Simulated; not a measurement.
# What CeSnO3 (model cell, started as cubic perovskite with Ce in the octahedra) distorts into, part 3 of 3

Which phase does CeSnO3 (model cell, started as cubic perovskite with Ce in the octahedra) fall into along its unstable mode, and how much energy does it gain?

DFT PBEsol, scalar-relativistic, plane waves, PAW; PAW set soft_1.

So far. Step 5 (Energy along the mode, all amplitudes (two of the runs …): The lowest of the steps tried is the last one, at 0.6 Å, 130 meV/atom below the parent; the bottom of the well need not coincide with a step. Step 7 (The new phase in its own primitive cell): The largest force component left is 0.42 meV/Å and the pressure is 0.000 GPa, within the tolerances set. The cell now holds 15.71 Å³/atom. The relaxed cell has a = 6.002, c = 4.362 Å (conventional setting).

The structure was built from a prototype and need not be the compound's stable phase.

**8. Modes of the new phase, k-mesh 6×6×6**

A relaxed structure may still be a saddle point, so its zone-centre modes are computed. The response to a homogeneous field gives the Born charges and the dielectric tensor.

The input, input.yaml:

```yaml
crystal:
  lattice:
    - [6.0017636448, 0.0, 0.0]
    - [0.0, 6.0017636448, 0.0]
    - [0.0, 0.0, 4.362178966]
  atoms:
    - { symbol: Sn, position: [0.5, 0.0, 0.0] }
    - { symbol: Sn, position: [0.0, 0.5, 0.0] }
    - { symbol: Ce, position: [0.0, 0.0, 0.5] }
    - { symbol: Ce, position: [0.5, 0.5, 0.5] }
    - { symbol: O, position: [0.3348334944, 0.8348334944, 0.5] }
    - { symbol: O, position: [0.6651665056, 0.1651665056, 0.5] }
    - { symbol: O, position: [0.1651665056, 0.3348334944, 0.5] }
    - { symbol: O, position: [0.8348334944, 0.6651665056, 0.5] }
    - { symbol: O, position: [0.0, 0.0, 0.0] }
    - { symbol: O, position: [0.5, 0.5, 0.0] }
kpoints:
  mp_grid: { grid: [6, 6, 6] }
hamiltonian:
  xc: pbesol
  pseudopotentials: { kind: paw, paw: { folder: soft_1 }, xc_functional: pbe }
scf:
  occupations: { method: fixed }
output:
  eigenvalues: true
phonons:
  method: dfpt
  dielectric: true
  rigid_motions: translations
```

Started as:

```console
$ dft run input.yaml --threads 8 --pin off --max-ram 16384MiB --backend cpu --events-out ev --progress --plain --runs-dir out
```

Numbers of over 12 decimals in the logs are rounded to 6 here.

Log:

```text
[...]
Crystal: 10 atoms, lattice volume = 157.131 Å³
Basis set: ecut = 420 eV, 3075 PW (Γ), exchange–correlation on 96×96×60 points (8 copies of the dense FFT grid, shifted against one another)
Bands: 54, of which v1, the nominal top of the filled ones, is band 44 counted from 1 (43 counted from 0)
Symmetry: 16 space group operations
k-points: 112 of 216 (irreducible under 1 space group operation, time reversal used)
[...]
SCF iter   1: F=—  HF=-28245.936348 eV  |F-HF|=—  |Δ(HF+E_count)|=         —  Δρ=1.26e-1  dr2=4.23e1  ethr=3.10e-3  ⟨swp⟩=3.0  Hψ=20117  notcnv=0  defer=299
[...]
SCF iter  15: F=-28242.049660 eV  HF=-28242.049660 eV  |F-HF|=4.00e-11  |Δ(HF+E_count)|=  1.53e-10  Δρ=1.55e-7  dr2=4.26e-11  ethr=1.00e-12  ⟨swp⟩=16.0  Hψ=45121  notcnv=0
SCF 1 converged in 15 iterations: F = -28242.049660 eV  dr2 = 4.26e-11
[...]
DFPT response loops at Γ: preconditioner auto → Resta (q_TF=auto, 2.477 Å⁻¹)  ε∞=7.6 (no band partly filled); β = 1.00, the filter's whole step (`scf.mixing.beta` (0.50) is not read by the response loops at its default; to damp them type it under 1.00, their step now; it binds the ground state too); Broyden in place of MSR1
── the response to a field inside a basis, on 6×6×6 k-points: an SCF that follows is theirs, and a resumed run solves both again ──
Bands: 45, of which v1, the nominal top of the filled ones, is band 44 counted from 1 (43 counted from 0)
k-points: 18 of 216
[...]
Eigensolver: Dense (18 Hₖ)
SCF iter   1: F=—  HF=-28241.600345 eV  |F-HF|=—  |Δ(HF+E_count)|=         —  Δρ=6.43e-4  dr2=2.05e-4  ethr=1.00e-1
[...]
SCF iter   7: F=-28241.600393 eV  HF=-28241.600393 eV  |F-HF|=1.07e-8  |Δ(HF+E_count)|=   1.69e-8  Δρ=5.47e-6  dr2=5.01e-8  ethr=6.86e-10
SCF 1 converged in 7 iterations: F = -28241.600393 eV  dr2 = 5.01e-8
[...]
WARN: field response: ε∞ stands inside a basis, on 6×6×6 points; the force constants stand on the 6×6×6 k-mesh, whose period is 12.86 times the interband length at k = (0.0000, 0.0000, -0.5000), direct gap 1.615 eV, under 14: take them and everything formed from them as unconverged, and compare with a denser kpoints.mp_grid
SCF converged after 15 iterations
Free energy (F): -28242.049660 eV
[...]
Internal energy: -28242.049660 eV  (E = F + TS)
E sigma→0 (E₀):  -28242.049660 eV
Fermi energy:    9.534854 eV
[...]
--- Band table (eV; the first three rows and the last of 112) ---
  k-point 0: bands = [... 40 lower, 8.3284, 8.3284, 8.5002, 8.5708, 11.0280, 11.1724, 11.1842, 11.1842, ... 6 higher]
  k-point 1: bands = [... 40 lower, 8.0961, 8.2556, 8.3751, 8.3751, 11.0673, 11.1667, 11.2049, 11.2049, ... 6 higher]
  k-point 2: bands = [... 40 lower, 8.4549, 8.4754, 8.4754, 8.9602, 11.1552, 11.1583, 11.2157, 11.2323, ... 6 higher]
  k-point 111: bands = [... 40 lower, 8.5326, 8.5326, 9.2315, 9.2315, 10.5830, 10.5830, 11.1993, 11.1993, ... 6 higher]
--- Phonons (Γ-DFPT): 8 representative perturbations + reference, on 112 of 216 k-points (Σ response iterations 31) ---
  k mesh reduced under 1 symmetry operation, with k and −k counted as one. Each operation leaves every solved perturbation unchanged. A smaller set is not considered because the run solves the response to a homogeneous field
  ASR residual: 2.165e-4 → 0.000e0 eV/Å²; symmetrization residual: 4.045e-6 eV/Å²
  ASR residual per site (eV/Å²): 2.24e-5 2.24e-5 3.77e-5 3.77e-5 6.40e-5 6.40e-5 6.40e-5 6.40e-5 2.16e-4 2.16e-4
  Γ frequencies (cm⁻¹): -227.12 -204.32 -165.46 -165.46 -139.37 -139.37 0.00 0.00 0.00 57.50 57.50 81.45 104.70 127.41 127.41 143.80 143.80 160.42 193.32 193.32 225.15 225.15 317.17 348.48 381.28 383.84 383.84 481.65 482.40 604.87
  ε∞ (high-frequency dielectric tensor):
        8.090751     0.000000     0.000000
        0.000000     8.090751     0.000000
        0.000000     0.000000     8.523445
  softest optical mode at Γ: -227.12 cm⁻¹; the repairs (sum rule, projections) moved no ω² at Γ by more than (2.40 cm⁻¹)²
  Born effective charges Z* (e; rows j = field, columns β = displacement):
    site 0:
         3.28686    0.69526    0.00000
         0.69526    3.28686    0.00000
         0.00000    0.00000    5.31769
    site 1:
         3.28686   -0.69526    0.00000
        -0.69526    3.28686    0.00000
         0.00000    0.00000    5.31769
    site 2:
         5.39655    0.08573    0.00000
        -0.08573    5.39655    0.00000
         0.00000    0.00000    5.51809
    site 3:
         5.39655   -0.08573    0.00000
         0.08573    5.39655    0.00000
         0.00000    0.00000    5.51809
    site 4:
        -3.23252    0.92351    0.00000
         0.92351   -3.23252    0.00000
         0.00000    0.00000   -2.88235
    site 5:
        -3.23252    0.92351    0.00000
         0.92351   -3.23252    0.00000
         0.00000    0.00000   -2.88235
    site 6:
        -3.23252   -0.92351    0.00000
        -0.92351   -3.23252    0.00000
         0.00000    0.00000   -2.88235
    site 7:
        -3.23252   -0.92351    0.00000
        -0.92351   -3.23252    0.00000
         0.00000    0.00000   -2.88235
    site 8:
        -2.21837   -0.17519    0.00000
         0.17519   -2.21837    0.00000
         0.00000    0.00000   -5.07107
    site 9:
        -2.21837    0.17519    0.00000
        -0.17519   -2.21837    0.00000
         0.00000    0.00000   -5.07107
  Z* charge neutrality: 1.054e-2 e pre-enforcement
  solved inside a basis spanned on kpoints, on 6×6×6 k-points, its susceptibility summed on 8×8×12: ε∞ is read to err by 6.1e-2, Z* by 3.2e-2 e (field_mesh: kpoints solves on kpoints); Z* is corrected for what the basis lacks
  optical modes at Γ without the LO–TO term, one row a degenerate level:
      ω (cm⁻¹)  modes    IR ((D/Å)²/amu)
       -227.12      1            63.3980
       -204.32      1             0.0000
       -165.46      2             2.1024
       -139.37      2            53.3145
         57.50      2             1.2149
         81.45      1             0.0000
        104.70      1             0.0000
[...]
optical modes at Γ + LO–TO along q̂ = [1.0000, 0.0000, 0.0000]:
      ω (cm⁻¹)  modes    IR ((D/Å)²/amu)
[...]
optical modes at Γ + LO–TO along q̂ = [0.0000, 1.0000, 0.0000]:
      ω (cm⁻¹)  modes    IR ((D/Å)²/amu)
[...]
optical modes at Γ + LO–TO along q̂ = [0.0000, 0.0000, 1.0000]:
      ω (cm⁻¹)  modes    IR ((D/Å)²/amu)
[...]
127.41      2             1.7998
        143.80      2             0.0000
        193.32      2            24.0269
        215.40      1            14.8863
        225.15      2            13.5775
        317.17      1             0.0000
        348.48      1             0.0000
        381.28      1             0.0000
        383.84      2            90.8684
        481.65      1             0.0000
        604.87      1             0.0000
        623.28      1           117.4555
```

Wall time 2.4 min (8 threads of Intel Xeon 6975P-C (Granite Rapids), shared host); peak memory 4.4 GiB; 16 min of CPU time.

Numbers from this step:

```
sum-rule residual before enforcement                    : 2.16e-4 eV/Å²
miss of the charge sum rule                             : 0.01054 e
estimated error of the dielectric tensor                : 0.06071
estimated error of the Born charges                     : 0.03167 e
point group                                             : 4/mmm
highest optical mode at the zone centre (no LO-TO term) : 604.9 cm⁻¹
lowest optical zone-centre mode                         : -227.1 cm⁻¹
mean high-frequency dielectric constant                 : 8.235
largest Born charge (third of the trace)                : 5.437 e
top of the zone-centre spectrum with the field          : 623.3 cm⁻¹
```

Without the LO-TO term. Patterns of degenerate modes are one choice out of their space. The modes at Γ (shares of kinetic energy by element, %) (negative means imaginary):

```
mode  frequency (cm⁻¹)  symmetry  Sn %  Ce %  O %
   1            -227.1       A2u    32     1   67
   2            -204.3       B1u    29     0   71
   3            -165.5        Eu    23     0   76
   4            -165.5        Eu    23     0   76
   5            -139.4        Eu    24     1   76
   6            -139.4        Eu    24     1   76
   7               0.0  acoustic    39    46   16
   8               0.0  acoustic    39    46   16
   9               0.0  acoustic    39    46   16
  10              57.5        Eu    62    16   21
  11              57.5        Eu    62    16   21
  12              81.5       B1u    71     0   29
  13             104.7       A1u     0    93    7
  14             127.4        Eu    29    46   25
  15             127.4        Eu    29    46   25
  16             143.8        Eg     0     0  100
  17             143.8        Eg     0     0  100
  18             160.4       A2u    29    47   24
  19             193.3        Eu    13    16   71
  20             193.3        Eu    13    16   71
  21             225.2        Eu    10    70   20
  22             225.2        Eu    10    70   20
  23             317.2       A1g     0     0  100
  24             348.5       B1g     0     0  100
  25             381.3       B2g     0     0  100
  26             383.8        Eu     0     5   94
  27             383.8        Eu     0     5   94
  28             481.6       A1u     0     7   93
  29             482.4       A2u     0     6   94
  30             604.9       A2g     0     0  100
```

Displacements in mode 1 (-227.1 cm⁻¹), the largest set to 1:
```
Sn1  0.00  0.00 -0.36
Sn2  0.00  0.00 -0.36
Ce3  0.00  0.00  0.06
Ce4  0.00  0.00  0.06
O5   0.00  0.00  1.00
O6   0.00  0.00  1.00
O7   0.00  0.00  1.00
O8   0.00  0.00  1.00
O9   0.00  0.00  0.16
O10  0.00  0.00  0.16
```

Displacements in mode 6 (-139.4 cm⁻¹), the largest set to 1:
```
Sn1  0.00 -0.20  0.00
Sn2  0.04 -0.21  0.00
Ce3 -0.02  0.03  0.00
Ce4  0.01  0.03  0.00
O5   0.01  0.13  0.00
O6   0.01  0.13  0.00
O7  -0.04  0.13  0.00
O8  -0.04  0.13  0.00
O9  -0.25  0.97  0.00
O10  0.03  1.00  0.00
```

Optical modes at the zone centre, without and with the macroscopic field of the longitudinal modes; each column is sorted by frequency, so a row need not hold one and the same mode. Modes with and without the field, by row:

```
rank among optical modes  no field (cm⁻¹)  q along (1, 0, 0) (cm⁻¹)  q along (0, 0, 1) (cm⁻¹)
                       1           -227.1                    -227.1                    -204.3
                       2           -204.3                    -204.3                    -165.5
                       3           -165.5                    -165.5                    -165.5
                       4           -165.5                    -164.8                    -139.4
                       5           -139.4                    -139.4                    -139.4
                       6           -139.4                     -37.7                     -10.6
                       7             57.5                      57.5                      57.5
                       8             57.5                      69.9                      57.5
                       9             81.5                      81.5                      81.5
                      10            104.7                     104.7                     104.7
                      11            127.4                     127.4                     127.4
                      12            127.4                     131.1                     127.4
                      13            143.8                     143.8                     143.8
                      14            143.8                     143.8                     143.8
                      15            160.4                     160.4                     193.3
                      16            193.3                     193.3                     193.3
                      17            193.3                     211.1                     215.4
                      18            225.2                     225.2                     225.2
                      19            225.2                     259.1                     225.2
                      20            317.2                     317.2                     317.2
                      21            348.5                     348.5                     348.5
                      22            381.3                     381.3                     381.3
                      23            383.8                     383.8                     383.8
                      24            383.8                     481.6                     383.8
                      25            481.6                     482.4                     481.6
                      26            482.4                     509.6                     604.9
                      27            604.9                     604.9                     623.3
```

Born charge (rows field, columns displacement) (e), principal values of the symmetric part by kind of site:

```
atom  atoms with these values    low  middle   high   mean
 Sn1                        2   2.59    3.98   5.32   3.96
 Ce3                        2   5.40    5.40   5.52   5.44
  O5                        4  -4.16   -2.88  -2.31  -3.12
  O9                        2  -5.07   -2.22  -2.22  -3.17
```

In full for Sn1:

```
3.29 0.70 0.00
0.70 3.29 0.00
0.00 0.00 5.32
```

High-frequency dielectric tensor:

```
8.09 0.00 0.00
0.00 8.09 0.00
0.00 0.00 8.52
```

Transverse modes; imaginary modes are left out. Infrared lines, with heights relative to the strongest:

```
position (cm⁻¹)  lines merged  relative intensity
             58             1                 1.3
             82             1                 0.0
            105             1                 0.0
            127             1                 2.0
            144             1                 0.0
            160             1                 8.4
            193             1                  26
            225             1                  15
            317             1                 0.0
            348             1                 0.0
            381             1                 0.0
            384             1                 100
            482             2                  79
            605             1                 0.0
```

Before it was imposed, the acoustic sum rule was missed by 2.2e-4 eV/Å² and the charge sum rule by 0.011 e. Small misses are needed for a sound result but don't prove that mesh and cutoff are converged. The lowest optical mode is imaginary, 227.1i cm⁻¹, so the energy falls along it.

The log warns of the k mesh: “the force constants stand on the 6×6×6 k-mesh, whose period is 12.86 times the interband length at k = (0.0000, 0.0000, -0.5000), direct gap 1.615 eV, under 14: take them and everything formed from them as unconverged”.

**9. Results**

```yaml
unstable_mode_of_the_parent: q = (0, -0.5, -0.5), 237i cm⁻¹
depth_at_the_lowest_point_sampled: 130 meV/atom
largest_atomic_shift_at_that_point: 0.6 Å
space_group_reached_within_0p01_a: P4/mbm
energy_gained_over_the_parent_first_relaxation_on_the_mesh_of_the_frozen_mode: 158 meV/atom
volume_per_atom_phase_reached: 15.7 Å³
gap_on_the_k_mesh_phase_reached: 1.05 eV
lowest_optical_zone_centre_mode_phase_reached: -227 cm⁻¹
highest_optical_mode_at_the_zone_centre_no_lo_to_term_phase_reached: 605 cm⁻¹
```

What this shows: Along this mode the structure falls into P4/mbm, 158 meV/atom below the parent. At the parent's cell the well is 130.2 meV/atom deep on the steps tried, with its lowest point at a shift of 0.6 Å. That is the last step tried, so the steps alone don't bracket the bottom of the well. Relaxing atoms and cell changes the gain by +27.50 meV/atom against the lowest step (energies at zero smearing). The new phase still has an imaginary mode at the zone centre of its cell, so it is a saddle point on the way to a lower structure. Of the 2 patterns followed to their end from this parent, this one reaches the lowest energy. Another end point lies within 1 meV/atom; how such a difference moves with mesh and cutoff was not tested. Each path keeps the symmetry of its pattern, so a lower phase may lie along a pattern not tried. With the field response the log warns that the k mesh is coarse for the force constants too, so the frequencies may not be converged. The 4f shell is treated without a U, so valence and screening may be off. Spin-orbit coupling is left out, which can matter for the heavy elements here. The PAW files were made for PBE and serve the other functionals too. The starting cell was built on a prototype and not taken from a measurement, so the phase need not exist.

[Logs are printed without paths, hosts, clocks, repeated set-up lines and the standing remarks that a program may print on its own settings, such as how far it seeks lower states.]

[Hosts, paths, dates, database ids (printed as entryN), source tags and the programs' standing remarks are cut or masked in the printed files.]
